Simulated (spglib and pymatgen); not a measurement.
Simulated powder pattern, Cu Kα, λ = 1.54184 Å (kinematic, ideal powder, no thermal factors, no anomalous dispersion; the 14 strongest lines at most, above 1 %, up to 2θ = 90°):

```
2θ (°)  I/Imax (%)
------  ----------
22.11           41
22.89           61
25.72           25
30.68           35
31.49           23
31.56          100
32.39           53
32.58           32
33.36           19
44.92           19
46.77           24
51.57           14
52.87           20
57.14           21
```

Problem. To which candidate does the pattern belong?
(A) Na2PHO4, P2₁/c (No. 14), a = 5.5068 Å, b = 6.9273 Å, c = 11.0807 Å, α = γ = 90.00°, β = 116.32°
(B) KPH2O4, P2/c (No. 13), a = 7.5435 Å, b = 7.3677 Å, c = 10.3092 Å, α = γ = 90.00°, β = 133.04°
(C) KPH2O4, P-1 (No. 2), a = 7.0697 Å, b = 7.3049 Å, c = 7.3910 Å, α = 88.08°, β = 86.93°, γ = 87.80°
(D) KPH2O4, P2₁/c (No. 14), a = 6.2009 Å, b = 4.5595 Å, c = 14.4859 Å, α = γ = 90.00°, β = 92.03°

Solution. A, Na2PHO4, P2₁/c (No. 14), a = 5.5068 Å, b = 6.9273 Å, c = 11.0807 Å, α = γ = 90.00°, β = 116.32°

Other candidates: KPH2O4, DFT-relaxed, Materials Project mp-699437; KPH2O4, DFT-relaxed, Materials Project mp-24262; KPH2O4, DFT-relaxed, Materials Project mp-24263.

Coordinates from mp-703305 of the Materials Project (computed, not measured). By spglib and pymatgen, symprec 0.01 Å.
